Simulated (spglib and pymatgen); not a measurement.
## Ti4H5: one structure

An unreduced description of a crystal follows.

```xyz
9
Lattice="3.1664 0.9329 3.0617 3.0959 -3.1077 4.3659 3.0886 3.0754 -4.1313" Properties=species:S:1:pos:R:3 pbc="T T T"
H      3.6842     1.7928    -0.7148
H      2.1399     0.2551     1.3509
H      5.2674     2.2593     0.8161
H      3.7231     0.7216     2.8817
H      6.8153     0.7054     2.9990
Ti     5.2810     2.7667    -0.9784
Ti     6.8018     1.2568     1.1605
Ti     5.2176    -0.3206     3.2795
Ti     3.6986     1.2937     1.1069
```

### Question
What is the symmetry of this crystal? Give space group, standard cell and sites.

### Answer
Tetragonal, point group -42m, Pearson symbol tP9; the primitive cell holds 9 atoms. Sites, in one of the equivalent choices of origin:

Space group P-42m (No. 111); a = 4.246 Å, b = 4.246 Å, c = 4.502 Å, α = 90.00°, β = 90.00°, γ = 90.00°

```
atom  site  symmetry       x       y       z
----  ----  --------  ------  ------  ------
Ti      4n       ..m  0.2565  0.2565  0.2456
H       2f      222.  0.0000  0.5000  0.5000
H       2e      222.  0.0000  0.5000  0.0000
H       1c      -42m  0.0000  0.0000  0.5000
```

Structure: Materials Project mp-1095024, relaxed with DFT. (spglib and pymatgen; tolerance 0.01 Å.)
